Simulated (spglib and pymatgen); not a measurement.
The cell below is in an arbitrary setting: basis, origin, orientation and order of atoms are not standard.

```xyz
17
Lattice="-0.1484 0.4392 -7.5706 -1.0368 -7.2038 2.1354 -6.5641 -2.8891 5.0271" Properties=species:S:1:pos:R:3 pbc="T T T"
Rh    -3.3445    -7.4041     1.8445
Rh    -3.1225    -5.4934    -0.5820
Rh    -6.1824    -5.0272    -0.4950
Rh    -4.1709    -2.8334     3.3923
Rh    -1.1851    -3.0800    -0.4800
Rh    -6.4045    -6.9379     1.9315
Rh    -1.7777    -6.4622    -3.1976
Sb    -4.9798    -7.4507    -0.3176
Sb    -6.2545    -3.7505     4.9881
Sb    -2.0873    -1.9163     1.7966
Sb    -2.5176    -3.9032    -2.6930
Sb    -7.0093    -8.5281     4.0425
Sb    -4.5471    -4.9807     1.6671
Yb    -4.6893    -6.4353     4.4601
Yb    -4.2451    -2.6138    -0.3930
Yb    -1.4072    -4.9907     1.9465
Yb    -0.9631    -1.1692    -2.9065
```

**Question.** What is the symmetry of this crystal? Give space group, standard cell and sites.

**Answer.** Cubic, point group m-3m, Pearson symbol cI34; the primitive cell holds 17 atoms. Sites, in one of the equivalent choices of origin:

Space group Im-3m (No. 229); a = b = c = 8.7582 Å, α = β = γ = 90.00°

| atom | site | symmetry | x | y | z |
|---|---|---|---|---|---|
| Yb | 8c | .-3m | 0.2500 | 0.2500 | 0.2500 |
| Sb | 12e | 4m.m | 0.0000 | 0.0000 | 0.3174 |
| Rh | 12d | -4m.2 | 0.0000 | 0.2500 | 0.5000 |
| Rh | 2a | m-3m | 0.0000 | 0.0000 | 0.0000 |

The structure is the DFT-relaxed one (GGA, GGA+U or r2SCAN) of Materials Project entry mp-569590. Analysis: spglib and pymatgen, 0.01 Å.
